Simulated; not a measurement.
Related cells compared by their volume per atom.

Cell A: CoO (R-3m), 4 atoms in the cell; metallic (partly filled levels) with PBE; spin state with PBE: moments up on 1 and down on 1 atoms, net moment 0.0 μB a cell, k-point mesh 14×14×14 on the run's own vectors.
```yaml
crystal:
  lattice:
    - [-1.41346, 2.44819, 0.00000]
    - [-2.82693, 0.00000, 0.00000]
    - [-1.41346, 0.81606, 5.33779]
  atoms:
    - { symbol: Co, position: [0.00000, 0.00000, 0.00000] }
    - { symbol: O, position: [0.75000, 0.75000, 0.75000] }
    - { symbol: Co, position: [0.50000, 0.50000, 0.50000] }
    - { symbol: O, position: [0.25000, 0.25000, 0.25000] }
```
Directions of the spins with PBE, in the order of the atoms (0 for none): + 0 - 0.

Cell B: CoO (wurtzite, P6₃mc), 4 atoms in the cell; this is a structure built by hand that this text hasn't matched to a measured one; spin state with PBE: moments up on 1 and down on 1 atoms, net moment 0.0 μB a cell, k-point mesh 12×12×8 on the run's own vectors.
```
CELL_PARAMETERS angstrom
      3.16595     0.00000     0.00000
     -1.58298     2.74180     0.00000
      0.00000     0.00000     5.28622
ATOMIC_POSITIONS crystal
  Co 0.00000 0.00000 0.99039
  O  0.33333 0.66667 0.12940
  Co 0.33333 0.66667 0.49039
  O  0.00000 0.00000 0.62940
```
Directions of the spins with PBE, in the order of the atoms (0 for none): + 0 - 0.

Cell C: CoO (I-4m2), 4 atoms in the cell; this is a structure built by hand that this text hasn't matched to a measured one; metallic (partly filled levels) with PBE; spin state with PBE: moments up on 1 and down on 1 atoms, net moment 0.0 μB a cell, k-point mesh 10×10×8 on the run's own vectors.
```
CELL_PARAMETERS angstrom
      3.20467     0.00000     0.00000
      0.00000     3.20467     0.00000
      0.00000     0.00000     4.40527
ATOMIC_POSITIONS crystal
  Co 0.00000 0.00000 0.00000
  O  0.50000 0.00000 0.25000
  Co 0.50000 0.50000 0.50000
  O  0.00000 0.50000 0.75000
```
Directions of the spins with PBE, in the order of the atoms (0 for none): + 0 - 0.

Computed with an electronic-structure code (plane waves, PAW), the program's default PAW set. Each column's cells are at rest at that level. The structures are the rest points that the relaxations reached, not proven lowest. The d electrons get no Hubbard U. The meshes named are those of the closing points.

Values (Å³):

| system | PBE |
|---|---|
| A | 9.24 |
| B | 11.47 |
| C | 11.31 |

With PBE the value is lowest for A and highest for B.

The program is an electronic-structure code.
